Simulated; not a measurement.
# LiSnBr3 (model cell, started as cubic perovskite with Sn in the octahedra): a soft mode frozen in, part 2 of 3

Aim: this structure of LiSnBr3 (model cell, started as cubic perovskite with Sn in the octahedra) is to be tested for unstable modes, and one is followed downhill.

DFT PBEsol, scalar-relativistic, plane waves, PAW; PAW set soft_1.

So far, highest frequency on the path or at a solved wavevector (cm⁻¹): step 2 (the dispersion) 168. Also lowest frequency on the path (cm⁻¹): step 2 -163.

The structure was built from a prototype and need not be the compound's stable phase.

## 4. The mode frozen in, largest atomic shift 0.6 Å

The atoms are moved along the unstable eigenvector, the largest shift by 0.6 Å, with the cell fixed.

input.yaml reads:

```yaml
crystal:
  lattice:
    - [5.7117303292, 0.0, 0.0]
    - [0.0, 5.7117303292, 0.0]
    - [0.0, 0.0, 5.7117303292]
  atoms:
    - { symbol: Li, position: [-0.0606489, 0.0606489, 0.0606489] }
    - { symbol: Sn, position: [0.4996276051, 0.5003723949, 0.5003723949] }
    - { symbol: Br, position: [0.5032382292, 0.4967617708, 0.0006555938] }
    - { symbol: Br, position: [0.5032382292, 0.0006555938, 0.4967617708] }
    - { symbol: Br, position: [-0.0006555938, 0.4967617708, 0.4967617708] }
kpoints:
  mp_grid: { grid: [6, 6, 6] }
hamiltonian:
  xc: pbesol
  pseudopotentials: { kind: paw, paw: { folder: soft_1 }, xc_functional: pbe }
scf:
  occupations: { method: gaussian, width: 0.01 }
output:
  forces: true
  stress: true
  eigenvalues: true
```

Command:

```
dft run input.yaml --threads 4 --pin off --max-ram 16384MiB --backend cpu --events-out ev --progress --plain --runs-dir out
```

Numbers of over 12 decimals in the logs are rounded to 6 here.

What it wrote:

```text
[...]
Crystal: 5 atoms, lattice volume = 186.339 Å³
Basis set: ecut = 420 eV, 3743 PW (Γ), exchange–correlation on 80×80×80 points (8 copies of the dense FFT grid, shifted against one another)
Bands: 24, of which v1, the nominal top of the filled ones, is band 19 counted from 1 (18 counted from 0)
Symmetry: 6 space group operations
[...]
k-points: 32 of 216 (time reversal used)
[...]
k-point 0: bands = [... 15 lower, 0.2439, 0.2544, 0.2928, 0.2928, 4.1008, 7.4101, 7.4101, 7.5631, ... 1 higher]
  k-point 1: bands = [... 15 lower, 0.2012, 0.2505, 0.2720, 0.3431, 4.3222, 7.0880, 7.4281, 7.5517, ... 1 higher]
  k-point 2: bands = [... 15 lower, 0.1289, 0.2644, 0.2725, 0.8488, 4.8804, 5.9285, 6.4560, 7.3868, ... 1 higher]
  k-point 31: bands = [... 15 lower, 0.7790, 0.7790, 0.8138, 3.6925, 3.8826, 3.8826, 3.9201, 4.8991, ... 1 higher]
[key lines of the parts left out:]
SCF converged after 9 iterations
Free energy (F): -14366.217629 eV
Fermi energy:    3.787356 eV
P = ⅓ Tr σ = -0.0132 GPa (-0.132 kbar)
```

Run time: 3.5 s. Hardware: 4 threads of Arm Neoverse V2, shared host; peak memory 0.46 GiB.

This step gave:

| Item | Value |
| --- | --- |
| pressure | -0.01321 GPa |
| gap on the k-mesh | 0.1901 eV |
| energy from the undistorted cell | -25.78 meV/atom |

The energy, extrapolated to zero smearing, is -25.78 meV/atom against the undistorted cell.

The run ends at a pressure of -0.01 GPa, with forces up to 0.40 eV/Å.

## 5. Energy along the mode, all amplitudes (two of the runs are shown above)

An imaginary frequency means negative curvature, so the energy should fall and then rise again as anharmonic terms take over.

This step gave:

```
depth at the lowest point sampled  : 25.78 meV/atom
largest atomic shift at that point : 0.6 Å
```

Table of energy from the parent by largest atomic shift:

| largest atomic shift (Å) | energy from the parent (meV/atom) |
| --- | --- |
| 0.000 | 0 |
| 0.040 | -0.116 |
| 0.080 | -0.464 |
| 0.140 | -1.42 |
| 0.220 | -3.51 |
| 0.320 | -7.41 |
| 0.450 | -14.6 |
| 0.600 | -25.8 |

Displacement at unit largest shift by atom:

| atom | x (Å) | y (Å) | z (Å) | size |
| --- | --- | --- | --- | --- |
| Li1 | -0.577 | 0.577 | 0.577 | 0.999 |
| Sn2 | -0.004 | 0.004 | 0.004 | 0.007 |
| Br3 | 0.031 | -0.031 | 0.006 | 0.044 |
| Br4 | 0.031 | 0.006 | -0.031 | 0.044 |
| Br5 | -0.006 | -0.031 | -0.031 | 0.044 |

The lowest of the steps tried is the last one, at 0.6 Å, 25.8 meV/atom below the parent; the bottom of the well need not coincide with a step.

## 6. Relaxing from the distorted cell

Starting from the lowest point found, all atoms and the cell are let go, so that strain and other modes of the same symmetry can join in.

input.yaml: that of step 4 with these lines changed.

```diff
@@ -22 +22,6 @@
   eigenvalues: true
+relax:
+  adjacent_minimum: "off"
+  f_tol: 0.002
+  max_steps: 120
+  cell: { stress_tol: 0.03 }
```

What it wrote:

```text
[...]
Crystal: 5 atoms, lattice volume = 186.339 Å³
Basis set: ecut = 420 eV, 3743 PW (Γ), exchange–correlation on 80×80×80 points (8 copies of the dense FFT grid, shifted against one another)
Bands: 24, of which v1, the nominal top of the filled ones, is band 19 counted from 1 (18 counted from 0)
Symmetry: 6 space group operations
[...]
k-points: 32 of 216 (time reversal used)
[...]
SCF iter   1: F=—  HF=-14366.747411 eV  |F-HF|=—  |Δ(HF+E_count)|=         —  Δρ=2.24e-2  dr2=1.52e0  ethr=3.10e-3  ⟨swp⟩=7.4  Hψ=4125  notcnv=0
[...]
SCF iter   9: F=-14366.217629 eV  HF=-14366.217629 eV  |F-HF|=3.17e-8  |Δ(HF+E_count)|=   5.13e-7  Δρ=1.53e-6  dr2=1.13e-8  ethr=2.63e-10  ⟨swp⟩=11.4  Hψ=3877  notcnv=0
SCF 1 converged in 9 iterations: F = -14366.217629 eV  dr2 = 1.13e-8
[...]
relax step   1: F+E_penalty+E_count = -14366.21762912 eV  Δ(F+E_penalty+E_count) = +0.000e0 eV  max|allowed force component| = 2.291e-1 eV/Å  Δτ_max = 0.0000 Å  P = -0.013 GPa  Ω = 186.339 Å³  (9 SCF iters, dr2 threshold 1.00e-7 eV, accepted)
Crystal: 5 atoms, lattice volume = 187.475 Å³
[...]
SCF iter   6: F=-14366.360960 eV  HF=-14366.360960 eV  |F-HF|=6.65e-8  |Δ(HF+E_count)|=   4.74e-7  Δρ=5.50e-6  dr2=9.62e-8  ethr=1.32e-9  ⟨swp⟩=7.0  Hψ=3684  notcnv=0
SCF 2 converged in 6 iterations: F = -14366.360960 eV  dr2 = 9.62e-8
relax step   2: F+E_penalty+E_count = -14366.36096040 eV  Δ(F+E_penalty+E_count) = -1.433e-1 eV  max|allowed force component| = 3.245e-1 eV/Å  Δτ_max = 0.1949 Å  P = -0.135 GPa  Ω = 187.475 Å³  energy of the carried Pulay correction = -4.395e-5 eV  (6 SCF iters, dr2 threshold 5.00e-7 eV, accepted)
Crystal: 5 atoms, lattice volume = 187.438 Å³
[...]
SCF iter   6: F=-14366.553508 eV  HF=-14366.553507 eV  |F-HF|=6.05e-8  |Δ(HF+E_count)|=   5.80e-7  Δρ=3.57e-6  dr2=4.76e-8  ethr=1.32e-9  ⟨swp⟩=7.1  Hψ=3449  notcnv=0
SCF 3 converged in 6 iterations: F = -14366.553508 eV  dr2 = 4.76e-8
relax step   3: F+E_penalty+E_count = -14366.55350752 eV  Δ(F+E_penalty+E_count) = -1.925e-1 eV  max|allowed force component| = 3.971e-1 eV/Å  Δτ_max = 0.1953 Å  P = -0.077 GPa  Ω = 187.438 Å³  energy of the carried Pulay correction = -4.253e-5 eV  (6 SCF iters, dr2 threshold 5.00e-7 eV, accepted)
[... from here on, the SCF cycles and remarks between the steps are left out ...]
relax step   4: F+E_penalty+E_count = -14366.75805863 eV  Δ(F+E_penalty+E_count) = -2.046e-1 eV  max|allowed force component| = 4.004e-1 eV/Å  Δτ_max = 0.1956 Å  P = +0.100 GPa  Ω = 187.177 Å³  energy of the carried Pulay correction = -3.244e-5 eV  (6 SCF iters, dr2 threshold 5.00e-7 eV, accepted)
relax step   5: F+E_penalty+E_count = -14366.93036282 eV  Δ(F+E_penalty+E_count) = -1.723e-1 eV  max|allowed force component| = 3.018e-1 eV/Å  Δτ_max = 0.1950 Å  P = +0.291 GPa  Ω = 187.966 Å³  energy of the carried Pulay correction = -6.285e-5 eV  (6 SCF iters, dr2 threshold 5.00e-7 eV, accepted)
relax step   6: F+E_penalty+E_count = -14367.02864076 eV  Δ(F+E_penalty+E_count) = -9.828e-2 eV  max|allowed force component| = 1.014e-1 eV/Å  Δτ_max = 0.1950 Å  P = +0.415 GPa  Ω = 190.578 Å³  energy of the carried Pulay correction = -1.626e-4 eV  (6 SCF iters, dr2 threshold 5.00e-7 eV, accepted)
relax step   7: F+E_penalty+E_count = -14367.04835381 eV  Δ(F+E_penalty+E_count) = -1.971e-2 eV  max|allowed force component| = 6.411e-2 eV/Å  Δτ_max = 0.0657 Å  P = -0.036 GPa  Ω = 195.836 Å³  energy of the carried Pulay correction = -3.593e-4 eV  (5 SCF iters, dr2 threshold 5.00e-7 eV, accepted)
relax step   8: F+E_penalty+E_count = -14367.05863435 eV  Δ(F+E_penalty+E_count) = -1.028e-2 eV  max|allowed force component| = 3.824e-2 eV/Å  Δτ_max = 0.1184 Å  P = -0.060 GPa  Ω = 197.876 Å³  energy of the carried Pulay correction = -4.341e-4 eV  (6 SCF iters, dr2 threshold 2.57e-7 eV, accepted)
relax step   9: F+E_penalty+E_count = -14367.07193089 eV  Δ(F+E_penalty+E_count) = -1.330e-2 eV  max|allowed force component| = 8.793e-2 eV/Å  Δτ_max = 0.0585 Å  P = +0.020 GPa  Ω = 197.039 Å³  energy of the carried Pulay correction = -4.035e-4 eV  (6 SCF iters, dr2 threshold 2.45e-7 eV, accepted)
relax step  10: F+E_penalty+E_count = -14367.07710228 eV  Δ(F+E_penalty+E_count) = -5.171e-3 eV  max|allowed force component| = 6.261e-2 eV/Å  Δτ_max = 0.0273 Å  P = +0.004 GPa  Ω = 196.719 Å³  energy of the carried Pulay correction = -3.918e-4 eV  (4 SCF iters, dr2 threshold 4.83e-7 eV, accepted)
relax step  11: F+E_penalty+E_count = -14367.08353027 eV  Δ(F+E_penalty+E_count) = -6.428e-3 eV  max|allowed force component| = 6.254e-2 eV/Å  Δτ_max = 0.0687 Å  P = +0.360 GPa  Ω = 195.960 Å³  energy of the carried Pulay correction = -3.638e-4 eV  (6 SCF iters, dr2 threshold 2.45e-7 eV, accepted)
relax step  12: F+E_penalty+E_count = -14367.08252516 eV  Δ(F+E_penalty+E_count) = +1.005e-3 eV  max|allowed force component| = 6.796e-2 eV/Å  Δτ_max = 0.0722 Å  P = -0.365 GPa  Ω = 203.727 Å³  energy of the carried Pulay correction = -6.445e-4 eV  (6 SCF iters, dr2 threshold 3.38e-7 eV, rejected (line search))
relax step  13: F+E_penalty+E_count = -14367.08694555 eV  Δ(F+E_penalty+E_count) = -3.415e-3 eV  max|allowed force component| = 3.023e-2 eV/Å  Δτ_max = 0.0353 Å  P = -0.041 GPa  Ω = 200.548 Å³  energy of the carried Pulay correction = -5.310e-4 eV  (10 SCF iters, accepted)
relax step  14: F+E_penalty+E_count = -14367.08799804 eV  Δ(F+E_penalty+E_count) = -1.052e-3 eV  max|allowed force component| = 2.563e-2 eV/Å  Δτ_max = 0.0310 Å  P = +0.009 GPa  Ω = 199.041 Å³  energy of the carried Pulay correction = -4.765e-4 eV  (6 SCF iters, dr2 threshold 5.71e-8 eV, accepted)
relax step  15: F+E_penalty+E_count = -14367.08893717 eV  Δ(F+E_penalty+E_count) = -9.391e-4 eV  max|allowed force component| = 6.738e-3 eV/Å  Δτ_max = 0.0157 Å  P = -0.001 GPa  Ω = 199.875 Å³  energy of the carried Pulay correction = -5.067e-4 eV  (6 SCF iters, dr2 threshold 4.10e-8 eV, accepted)
relax step  16: F+E_penalty+E_count = -14367.08896931 eV  Δ(F+E_penalty+E_count) = -3.214e-5 eV  max|allowed force component| = 2.549e-3 eV/Å  Δτ_max = 0.0065 Å  P = -0.001 GPa  Ω = 199.709 Å³  energy of the carried Pulay correction = -5.007e-4 eV  (6 SCF iters, dr2 threshold 2.84e-9 eV, accepted)
relax step  17: F+E_penalty+E_count = -14367.08898039 eV  Δ(F+E_penalty+E_count) = -1.108e-5 eV  max|allowed force component| = 2.190e-4 eV/Å  Δτ_max = 0.0031 Å  P = -0.000 GPa  Ω = 199.755 Å³  energy of the carried Pulay correction = -5.024e-4 eV  (6 SCF iters, dr2 threshold 4.06e-10 eV, accepted)
relax step  18: F+E_penalty+E_count = -14367.09174376 eV  Δ(F+E_penalty+E_count) = -2.763e-3 eV  max|allowed force component| = 4.278e-4 eV/Å  Δτ_max = 0.0000 Å  P = +0.025 GPa  Ω = 199.755 Å³  stress off target by 6.53e-2 GPa  SCF on the basis re-selected at this cell (its energy is not comparable with the rows above)  (7 SCF iters)
relax step  19: F+E_penalty+E_count = -14367.09196753 eV  Δ(F+E_penalty+E_count) = -2.238e-4 eV  max|allowed force component| = 5.513e-3 eV/Å  Δτ_max = 0.0069 Å  P = -0.009 GPa  Ω = 200.327 Å³  energy of the carried Pulay correction = -2.417e-5 eV  (6 SCF iters, dr2 threshold 1.07e-8 eV, accepted)
relax step  20: F+E_penalty+E_count = -14367.09210745 eV  Δ(F+E_penalty+E_count) = -1.399e-4 eV  max|allowed force component| = 3.716e-3 eV/Å  Δτ_max = 0.0098 Å  P = +0.009 GPa  Ω = 200.718 Å³  energy of the carried Pulay correction = -4.231e-5 eV  (6 SCF iters, dr2 threshold 1.90e-9 eV, accepted)
relax step  21: F+E_penalty+E_count = -14367.09210353 eV  Δ(F+E_penalty+E_count) = +3.924e-6 eV  max|allowed force component| = 5.575e-4 eV/Å  Δτ_max = 0.0021 Å  P = -0.012 GPa  Ω = 201.068 Å³  energy of the carried Pulay correction = -5.687e-5 eV  (6 SCF iters, dr2 threshold 8.63e-10 eV, accepted)
[...]
SCF iter   5: F=-14367.092159 eV  HF=-14367.092159 eV  |F-HF|=1.82e-12  |Δ(HF+E_count)|=   7.89e-9  Δρ=3.56e-8  dr2=2.38e-12  ethr=1.00e-12  ⟨swp⟩=6.1  Hψ=3624  notcnv=0
SCF 22 converged in 5 iterations: F = -14367.092159 eV  dr2 = 2.38e-12
relax step  22: F+E_penalty+E_count = -14367.09215945 eV  Δ(F+E_penalty+E_count) = -5.592e-5 eV  max|allowed force component| = 5.566e-4 eV/Å  Δτ_max = 0.0000 Å  P = -0.012 GPa  Ω = 201.068 Å³  stress off target by 1.32e-2 GPa  SCF on the basis re-selected at this cell (its energy is not comparable with the rows above)  (5 SCF iters)
[...]
SCF converged after 5 iterations
Free energy (F): -14367.092159 eV
[...]
Internal energy: -14367.092159 eV  (E = F + TS)
E sigma→0 (E₀):  -14367.092159 eV
Fermi energy:    2.248395 eV
[...]
--- Forces (eV/Å), atoms counted from 1 ---
  atom   1  Li     0.00055678    -0.00055678    -0.00055678
  atom   2  Sn    -0.00030667     0.00030667     0.00030667
  atom   3  Br    -0.00026800     0.00026800    -0.00028664
  atom   4  Br    -0.00026800    -0.00028664     0.00026800
  atom   5  Br     0.00028664     0.00026800     0.00026800
  max |Σ_I F_I| component: 7.45e-7 eV/Å
--- Stress (GPa, compression-positive) ---
       -0.012243      -0.000990      -0.000990
       -0.000990      -0.012243       0.000990
       -0.000990       0.000990      -0.012243
  P = ⅓ Tr σ = -0.0122 GPa (-0.122 kbar)
--- Band table (eV; the first three rows and the last of 32) ---
  k-point 0: bands = [... 15 lower, -1.0744, -0.5862, -0.5862, -0.3467, 4.5608, 5.8419, 6.3504, 6.3504, ... 1 higher]
  k-point 1: bands = [... 15 lower, -1.0487, -0.6247, -0.6031, -0.3925, 4.7440, 5.6594, 6.0460, 6.2806, ... 1 higher]
  k-point 2: bands = [... 15 lower, -0.9926, -0.7560, -0.4448, -0.3332, 4.4576, 5.2290, 6.0425, 6.1903, ... 1 higher]
  k-point 31: bands = [... 15 lower, -0.4312, -0.4312, -0.1074, 1.7691, 2.7277, 2.8866, 2.8866, 5.8367, ... 1 higher]
--- Relaxed structure (20 steps of the walk, 19 accepted, 2 SCFs on fresh bases) ---
  F+E_penalty+E_count = -14367.09215945 eV   max|allowed force component| = 5.566e-4 eV/Å   (the final SCF, on the basis selected at the relaxed cell)
  cell:  # Å, volume = 201.0679 Å³
    - [5.876240, -0.329270, -0.329270]
    - [-0.329270, 5.876240, 0.329270]
    - [-0.329270, 0.329270, 5.876240]
  atoms:
    - { symbol: Li, position: [-0.190142, 0.190142, 0.190142] }
    - { symbol: Sn, position: [0.511173, 0.488827, 0.488827] }
    - { symbol: Br, position: [0.544575, 0.455425, -0.034620] }
    - { symbol: Br, position: [0.544575, -0.034620, 0.455425] }
    - { symbol: Br, position: [0.034620, 0.455425, 0.455425] }
```

Wall time 70 s (4 threads); peak memory 0.54 GiB; 4.5 min of CPU time.

Relaxation path:

| step | energy less that of the first step (eV) | largest force component (eV/Å) | pressure (GPa) | volume (Å³) |
| --- | --- | --- | --- | --- |
| 1 | 0.0000 | 0.2291 | -0.01 | 186.34 |
| 2 | -0.1433 | 0.3245 | -0.14 | 187.48 |
| 3 | -0.3359 | 0.3971 | -0.08 | 187.44 |
| 4 | -0.5404 | 0.4004 | 0.10 | 187.18 |
| 5 | -0.7127 | 0.3018 | 0.29 | 187.97 |
| 6 | -0.8110 | 0.1014 | 0.42 | 190.58 |
| 7 | -0.8307 | 0.0641 | -0.04 | 195.84 |
| 8 | -0.8410 | 0.0382 | -0.06 | 197.88 |
| 9 | -0.8543 | 0.0879 | 0.02 | 197.04 |
| 10 | -0.8595 | 0.0626 | 0.00 | 196.72 |
| 11 | -0.8659 | 0.0625 | 0.36 | 195.96 |
| 12 | -0.8649 | 0.0680 | -0.36 | 203.73 |
| 13 | -0.8693 | 0.0302 | -0.04 | 200.55 |
| 14 | -0.8704 | 0.0256 | 0.01 | 199.04 |
| 15 | -0.8713 | 0.0067 | 0.00 | 199.87 |
| 16 | -0.8713 | 0.0025 | 0.00 | 199.71 |
| 17 | -0.8714 | 0.0002 | 0.00 | 199.75 |
| 18* | -0.8741 | 0.0004 | 0.02 | 199.75 |
| 19 | -0.8743 | 0.0055 | -0.01 | 200.33 |
| 20 | -0.8745 | 0.0037 | 0.01 | 200.72 |
| 21 | -0.8745 | 0.0006 | -0.01 | 201.07 |
| 22* | -0.8745 | 0.0006 | -0.01 | 201.07 |

Relaxation steps marked * repeat the geometry before them on a plane-wave basis chosen anew for their cell, so energy and pressure can jump there. Relaxation step 12 was tried and not accepted.

The run keeps the 6 symmetry operations that it works with, so distortions that break them were not tested.

| cell as run | before | after | change |
| --- | --- | --- | --- |
| a (Å) | 5.712 | 5.895 | +3.2 % |
| b (Å) | 5.712 | 5.895 | +3.2 % |
| c (Å) | 5.712 | 5.895 | +3.2 % |
| α (°) | 90.00 | 83.43 | -7.3 % |
| β (°) | 90.00 | 96.57 | +7.3 % |
| γ (°) | 90.00 | 96.57 | +7.3 % |
| volume (Å³/atom) | 37.27 | 40.21 | +7.9 % |

The atoms that moved most (Å, as changes of fractional coordinates times the final cell):

| atom | dx | dy | dz | length |
| --- | --- | --- | --- | --- |
| Li1 | -0.846 | 0.846 | 0.846 | 1.466 |
| Br3 | 0.268 | -0.268 | -0.235 | 0.446 |
| Br4 | 0.268 | -0.235 | -0.268 | 0.446 |
| Br5 | 0.235 | -0.268 | -0.268 | 0.446 |
| Sn2 | 0.075 | -0.075 | -0.075 | 0.131 |

Final coordinates:

```xyz
5
Lattice="5.8762 -0.3293 -0.3293 -0.3293 5.8762 0.3293 -0.3293 0.3293 5.8762" Properties=species:S:1:pos:R:3 pbc="T T T"
Li   -1.2425    1.2425    1.2425
Sn    2.6819    2.8651    2.8651
Br    3.0615    2.4855   -0.2328
Br    3.0615   -0.2328    2.4855
Br   -0.0965    2.8147    2.8147
```

Numbers from this step:

```yaml
pressure: -0.01224 GPa
gap_on_the_k_mesh: 0.9586 eV
volume_per_atom: 40.21 Å³
```

The distorted start has space group R3m; the relaxation ends in R3m.

## 7. The new phase in its own primitive cell

The relaxed structure is symmetrised, reduced to its primitive cell and relaxed tightly, as its phonons need.

input.yaml, the sections that differ from step 6:

```yaml
crystal:
  lattice:
    - [3.9223002597, 2.2645411108, 3.7728570812]
    - [-3.9223002597, 2.2645411108, 3.7728570812]
    - [0.0, -4.5290822215, 3.7728570812]
  atoms:
    - { symbol: Li, position: [0.8098582399, 0.8098582399, 0.8098582399] }
    - { symbol: Sn, position: [0.5111727342, 0.5111727342, 0.5111727342] }
    - { symbol: Br, position: [0.5445745327, 0.0346195301, 0.5445745327] }
    - { symbol: Br, position: [0.0346195301, 0.5445745327, 0.5445745327] }
    - { symbol: Br, position: [0.5445745327, 0.5445745327, 0.0346195301] }
scf:
  occupations: { method: fixed }
relax:
  adjacent_minimum: "off"
  f_tol: 0.001
  max_steps: 60
  cell: { stress_tol: 0.01 }
# kpoints, hamiltonian, output: as in step 6
```

What it wrote:

```text
[...]
Crystal: 5 atoms, lattice volume = 201.068 Å³
Basis set: ecut = 420 eV, 3901 PW (Γ), exchange–correlation on 80×80×80 points (8 copies of the dense FFT grid, shifted against one another)
Bands: 24, of which v1, the nominal top of the filled ones, is band 19 counted from 1 (18 counted from 0)
Symmetry: 6 space group operations
[...]
k-points: 32 of 216 (time reversal used)
[...]
cell:  # Å, volume = 200.8832 Å³
    - [3.920983, 2.263781, 3.771925]
    - [-3.920983, 2.263781, 3.771925]
    - [1.3765429179221044e-19, -4.527561, 3.771925]
  atoms:
    - { symbol: Li, position: [0.809987, 0.809987, 0.809987] }
    - { symbol: Sn, position: [0.511197, 0.511197, 0.511197] }
    - { symbol: Br, position: [0.544531, 0.034554, 0.544531] }
    - { symbol: Br, position: [0.034554, 0.544531, 0.544531] }
    - { symbol: Br, position: [0.544531, 0.544531, 0.034554] }
[key lines of the parts left out:]
SCF converged after 5 iterations
Free energy (F): -14367.092166 eV
Fermi energy:    1.781028 eV
P = ⅓ Tr σ = 0.0004 GPa (0.004 kbar)
```

Elapsed: 13 s, on 4 threads; peak memory 0.52 GiB; 49 s of CPU time.

Little changed from the start: no atom moved by 0.005 Å and no cell edge by 0.1 %.

Numbers from this step:

```yaml
pressure: 4.01e-4 GPa
gap_on_the_k_mesh: 0.9559 eV
volume_per_atom: 40.18 Å³
direct_gap_on_mesh: 0.9559 eV
```

The largest force component left is 0.92 meV/Å and the pressure is 0.000 GPa, within the tolerances set. The cell now holds 40.18 Å³/atom.

(Continued in part 3 of 3.)

[Logs are printed without paths, hosts, clocks, repeated set-up lines and the standing remarks that a program may print on its own settings, such as how far it seeks lower states.]

[Hosts, paths, dates, database ids (printed as entryN), source tags and the programs' standing remarks are cut or masked in the printed files.]
